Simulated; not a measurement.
DFT, PBE, plane waves, the program's default PAW files: GeRh2, atoms displaced (from the phase in space group 62, mp-22585) (Ge4Rh8), 12 atoms. Basis and mesh were picked for this test and aren't claimed converged.

| Item | Value |
|---|---|
| cell | 5.50, 4.01, 7.58 Å; 90, 90, 90° |
| distance to the nearest atom | 2.43 to 2.54 Å |
| task | single point |
| k mesh | 4×6×4 |
| hamiltonian.xc | pbe |
| kind of files | paw |
| scf.occupations.method | fermi_dirac |
| scf.occupations.width | 0.05 eV |
| output.forces | true |
| binding of workers (--pin) | off |
| k-point pools (--kpoint-pools) | 1 |
| memory maximum (--max-ram) | 8GiB |
| accuracy | medium (default) |
| basis.precision | auto (default) |
| basis.xc_grid | 2 (default) |
| scf.mixing.algorithm | auto (default) |
| scf.mixing.preconditioner | auto (default) |
| scf.convergence.dr2_threshold | 1.67348e-07 (default) |
| scf.lower_state_search | light (default) |
| k-points after symmetry | 52 |
| bands at the start | 110 |
| electrons | 192 |
| plane waves at Γ | 3251 |
| cutoff (eV) | 420 |
| FFT grid | 40×27×54 |
| symmetry operations | 1 |

One run each.

All on 4 threads. Base settings, kept where nothing else is said: scf.eigensolver.kind = auto (default), scf.eigensolver.mixed_precision = false (default), scf.eigensolver.cushion = auto (default), scf.eigensolver.full_accuracy = false (default), scf.algorithm = auto (default) (scf.eigensolver.max_subspace_factor, scf.eigensolver.real_solve not set). The settings tried:
- scf.eigensolver.kind = davidson, scf.eigensolver.mixed_precision = true
- scf.eigensolver.kind = davidson, scf.eigensolver.max_subspace_factor = 2
- the base settings
- scf.eigensolver.kind = davidson, scf.eigensolver.max_subspace_factor = 6
- scf.eigensolver.full_accuracy = true
- scf.eigensolver.kind = davidson
- scf.algorithm = density_mixing
- scf.eigensolver.real_solve = false
- scf.eigensolver.mixed_precision = true
- scf.eigensolver.kind = davidson, scf.eigensolver.cushion = true
- scf.algorithm = direct_min

**Question.** Which settings need the fewest applications of H to a band, which the most, and do any fail to converge?

**Answer.** Fewest applications of H to a band, with those close behind: scf.eigensolver.real_solve = false (78664); the base settings (78678); scf.algorithm = density_mixing (78678). Most among those that reach the base run's result: scf.algorithm = direct_min (413269). All converged.

```tsv
setting	applications of H to a band	SCF iterations (all cycles of the run, searches included)	end
scf.eigensolver.real_solve = false	78664	7	converged
the base settings	78678	7	converged
scf.algorithm = density_mixing	78678	7	converged
scf.eigensolver.kind = davidson, scf.eigensolver.mixed_precision = true	125969	7	converged
scf.eigensolver.mixed_precision = true	125969	7	converged
scf.eigensolver.kind = davidson	126064	7	converged
scf.eigensolver.kind = davidson, scf.eigensolver.max_subspace_factor = 6	126064	7	converged
scf.eigensolver.kind = davidson, scf.eigensolver.cushion = true	133008	7	converged
scf.eigensolver.kind = davidson, scf.eigensolver.max_subspace_factor = 2	135139	7	converged
scf.eigensolver.full_accuracy = true	179811	7	converged
scf.algorithm = direct_min	413269	7	converged
```

An iteration's cost differs between solvers, so these counts don't give the time.

Keys are those of the program.
